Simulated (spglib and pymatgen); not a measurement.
**LiYbSb in Pnma**

Space group Pnma (No. 62); a = 7.662 Å, b = 4.663 Å, c = 8.257 Å, α = 90.00°, β = 90.00°, γ = 90.00°

```json
[
 {"atom": "Li", "site": "4c", "symmetry": ".m.", "x": "0.1567", "y": "0.2500", "z": "0.0744"},
 {"atom": "Yb", "site": "4c", "symmetry": ".m.", "x": "0.0071", "y": "0.2500", "z": "0.7066"},
 {"atom": "Sb", "site": "4c", "symmetry": ".m.", "x": "0.2698", "y": "0.2500", "z": "0.4034"}
]
```

Q: Do the factor-group analysis of the Γ-point phonons.

A: Point group mmm, 12 atoms in the primitive cell, 36 modes. Γ = 6Ag + 3B1g + 6B2g + 3B3g + 3Au + 6B1u + 3B2u + 6B3u. Acoustic: B1u + B2u + B3u. IR active: 5B1u + 2B2u + 5B3u. Raman active: 6Ag + 3B1g + 6B2g + 3B3g. Silent: 3Au. (Labels as in phonopy's character tables, standard setting.)

Structure: Materials Project mp-1095371, relaxed with DFT. Worked out with spglib and pymatgen to 0.01 Å.
